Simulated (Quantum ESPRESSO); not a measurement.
## Converging the k-point mesh at a smearing width of 0.3 eV: V (Im-3m, 1 atom in the cell)

```
CELL_PARAMETERS angstrom
      1.50743     1.50743     1.50743
     -1.50743     1.50743     1.50743
     -1.50743    -1.50743     1.50743
ATOMIC_POSITIONS crystal
  V  0.00000 0.00000 0.00000
```

Computed with PBE, PseudoDojo standard norm-conserving (PBE) pseudopotentials (plane waves; Quantum ESPRESSO 7.5).

Base settings: ecutwfc = 85 Ry; occupations = smearing; smearing = gaussian; degauss = 0.0073499 Ry; potentials = {V: V.upf}; K_POINTS = automatic 15 15 15 0 0 0; conv_thr = 1e-11 Ry.

In this ladder: degauss = 0.02205 Ry.

The count of work is k-points × plane waves × bands × iterations; it is no time. 

The starting cell has typed, rounded lattice constants, without a prior relaxation at this level. Its lattice was rescaled by up to half a per cent. Spin polarisation is off. In the base run, with a pressure of about -3 GPa the cell is away from its equilibrium volume at this level.

| K_POINTS | free energy less the last step's (meV/atom) | pressure (GPa) | count of work / last |
|---|---|---|---|
| automatic 5 5 5 0 0 0 | 30.93 | -1.61 | 0.0072 |
| automatic 6 6 6 0 0 0 | 34.77 | -1.37 | 0.011 |
| automatic 8 8 8 0 0 0 | -9.04 | -3.49 | 0.021 |
| automatic 9 9 9 0 0 0 | 0.54 | -2.69 | 0.025 |
| automatic 11 11 11 0 0 0 | 0.79 | -2.67 | 0.045 |
| automatic 14 14 14 0 0 0 | -1.05 | -2.75 | 0.084 |
| automatic 17 17 17 0 0 0 | 0.02 | -2.65 | 0.13 |
| automatic 20 20 20 0 0 0 | -0.02 | -2.66 | 0.21 |
| automatic 25 25 25 0 0 0 | 0.01 | -2.66 | 0.37 |
| automatic 36 36 36 0 0 0 | 0.00 | -2.66 | 1.0 |

Coarsest K_POINTS that holds the free energy within 5 meV/atom of the last step, with all finer ones: automatic 9 9 9 0 0 0, at 0.025 of the last step's count of work; the step before is off by 9.0 meV/atom.

Coarsest K_POINTS that holds the pressure within 0.05 GPa of the last step, with all finer ones: automatic 17 17 17 0 0 0, at 0.13 of the last step's count of work; the step before is off by 0.09 GPa.
